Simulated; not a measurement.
Ti (hcp), cell Ti48, started from the crystal [in the run: it stayed crystalline; mean temperature 297 K (target 300 K); density 4.53 g/cm³; one k-point, which a denser mesh shifts by 0.0 GPa in pressure and 0.03 eV/Å in forces]. 

Q: Sketch as numbers the mass-weighted velocity spectrum (vibrational or phonon density of states, unit area over THz) that PBE run with an electronic-structure code gives.

A: 
```csv
f (THz),total
0.2,0.000
0.8,0.000
1.3,0.002
1.9,0.037
2.4,0.094
2.9,0.10
3.5,0.17
4.0,0.18
4.6,0.10
5.1,0.12
5.7,0.21
6.2,0.24
6.8,0.25
7.3,0.22
7.9,0.074
8.4,0.014
8.9,0.005
9.5,0.004
10.0,0.003
10.6,0.002
```
Each row is the mean over a bin 0.5 THz wide; the run resolves 0.5 THz. So small a cell holds few wavevectors, so the spectrum is spikier than the bulk's.
